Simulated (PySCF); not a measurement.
Gas-phase reaction: (CH₃)₂Si + SiH₄ = 2 SiH₃ + C₂H₄

Computed with PySCF and rigid-rotor harmonic-oscillator thermochemistry at 1 bar. † marks an energy on the PBE0/def2-TZVP geometry and frequencies; other levels use their own. MP2 and CCSD(T) freeze the core. 6-31G* has spherical d functions here. Open shells (unrestricted): SiH₃ (multiplicity 2); the rest are closed-shell singlets. B3LYP is the form with VWN-RPA correlation. No R ln 2 is added for the mirror-image form of (CH₃)₂Si. (CH₃)₂Si: computed as isolated molecules; such fragments, hydroxides, amides, oligomers or adducts are transient or little studied in the gas. MP2 isn't extrapolated to the basis-set limit; its ΔH°(298 K) is 242.1 kJ in def2-SVP and 265.1 kJ in def2-TZVPP. CCSD(T) isn't extrapolated to the basis-set limit; its ΔH°(298 K) is 239.0 kJ in def2-SVP and 261.5 kJ in def2-TZVPP. The harmonic model lacks anharmonicity and excited electronic states, which grow with temperature; levels with a mode under 35 cm⁻¹ are left out. Internal rotation in (CH₃)₂Si is treated as a harmonic vibration of one conformer, which makes the entropy rough.

ΔH° and ΔS° at 298 K: B3LYP/6-31G* 248 kJ, 149 J/K; BLYP/def2-TZVP† 232 kJ, 151 J/K; CCSD(T)/def2-TZVPP† 261 kJ, 151 J/K; M06-2X/def2-TZVP† 266 kJ, 151 J/K; MP2/def2-SVP† 242 kJ, 151 J/K; PBE0/def2-QZVP† 256 kJ, 151 J/K.

Q: With the heat capacities included, give log10 K (1 bar) at 500, 1000, 1600, 1800, 2000 K from B3LYP/6-31G*, BLYP/def2-TZVP†, CCSD(T)/def2-TZVPP†, M06-2X/def2-TZVP†, MP2/def2-SVP†, PBE0/def2-QZVP†.

A: 
| T (K) | B3LYP/6-31G* | BLYP/def2-TZVP† | CCSD(T)/def2-TZVPP† | M06-2X/def2-TZVP† | MP2/def2-SVP† | PBE0/def2-QZVP† |
|---|---|---|---|---|---|---|
| 500 | -18.1 | -16.3 | -19.4 | -19.9 | -17.4 | -18.8 |
| 1000 | -5.3 | -4.4 | -6.0 | -6.2 | -4.9 | -5.6 |
| 1600 | -0.7 | -0.1 | -1.0 | -1.2 | -0.4 | -0.8 |
| 1800 | 0.2 | 0.7 | -0.1 | -0.3 | 0.4 | 0.0 |
| 2000 | 0.9 | 1.4 | 0.6 | 0.5 | 1.1 | 0.7 |
